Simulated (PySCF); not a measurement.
dichlorodifluoromethane (CCl2F2), SMILES FC(F)(Cl)Cl. Heavy atoms are numbered as in [F:1][C:2]([F:3])([Cl:4])[Cl:5].

Coordinates come from a PBE-D3(BJ)/def2-SVP optimisation.

Computed with PBE/pcSseg-1 run with PySCF.

GIAO shieldings, no solvent; atoms alike by connectivity are averaged. δ = σ(ref) − σ: ¹⁹F against CFCl3 (σ = 133.6 ppm); ¹³C against TMS (σ = 182.0 ppm); ³⁵Cl against HCl (σ = 936.5 ppm), references at their B3LYP-D3(BJ)/def2-TZVP geometries, non-relativistic (without spin–orbit terms, shifts of atoms bonded to Cl or Br come out too high).

```
atoms  nucleus  count  δ (ppm)
-----  -------  -----  -------
F1         ¹⁹F      2      ___
C2         ¹³C      1    156.4
Cl4       ³⁵Cl      2    520.3
```

Question: Some entries are withheld; supply them. (An estimate is asked for; the answer gives what the named calculation found.)

Answer: 
- F1, δ (ppm): -13.4
